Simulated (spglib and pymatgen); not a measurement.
Sr₂CaOsO₆ in Fm-3m

```cif
data_Ca4O24Os4Sr8
_chemical_formula_sum 'Sr8 Ca4 Os4 O24'
_space_group_name_H-M_alt 'Fm-3m'
_space_group_IT_number 225
_space_group_name_Hall '-F 4 2 3'
_cell_length_a 8.31430
_cell_length_b 8.31430
_cell_length_c 8.31430
_cell_angle_alpha 90.000
_cell_angle_beta 90.000
_cell_angle_gamma 90.000
loop_
_atom_site_label
_atom_site_type_symbol
_atom_site_symmetry_multiplicity
_atom_site_Wyckoff_symbol
_atom_site_fract_x
_atom_site_fract_y
_atom_site_fract_z
_atom_site_occupancy
Sr1 Sr 8 c 0.25000 0.25000 0.25000 1
Ca1 Ca 4 b 0.50000 0.50000 0.50000 1
Os1 Os 4 a 0.00000 0.00000 0.00000 1
O1 O 24 e 0.00000 0.00000 0.23179 1
```

**Question.** How many optical modes are there at Γ, of which symmetry, and which show in IR and Raman spectra?

**Answer.** Point group m-3m, 10 atoms in the primitive cell, 30 modes. Γ = A1g + Eg + T1g + 2T2g + 5T1u + T2u. Acoustic: T1u. IR active: 4T1u. Raman active: A1g + Eg + 2T2g. Silent: T1g + T2u. (Labels as in phonopy's character tables, standard setting.)

**Question.** Can this crystal be polar, piezoelectric or chiral, and how many independent tensor components has it?

**Answer.** 
```
Item                                                                                   Result
------------------------  -------------------------------------------------------------------
Point group                                                                              m-3m
Centre of inversion                                                                       yes
Chiral (Sohncke) group                                                                     no
Spontaneous polarisation                                                            forbidden
Dielectric tensor                                       1 independent; non-zero ε11, ε22, ε33
Piezoelectric tensor                                                                 all zero
Elastic tensor            3 independent; non-zero C11, C12, C13, C22, C23, C33, C44, C55, C66
```

(Cartesian frame: a along x, b in the xy plane; Voigt indices.)

Coordinates from mp-1206283 of the Materials Project (computed, not measured). Analysis: spglib and pymatgen, 0.01 Å.
